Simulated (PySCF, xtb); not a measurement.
H₄Si₂, SMILES [SiH2]=[SiH2] (connectivity only; charge and spin as stated), charge -1, multiplicity 2.

Harmonic wavenumbers (cm⁻¹) from GFN2-xTB (xtb 6.7.1) at its own minimum, in rising order: 188, 456, 483, 569, 573, 644, 917, 929, 1714, 1747, 1767, 1770.

### Question
What does PySCF with PBE-D3(BJ)/def2-TZVPD give at its own minimum? (The exact figures need the calculation; the answer reports its results.)

### Answer
191, 324, 401, 437, 637, 649, 882, 892, 1939, 1946, 1948, 1961. Paired by order, the mean absolute difference is 107 cm⁻¹ and the zero-point energies are 16.8 and 17.5 kcal/mol.
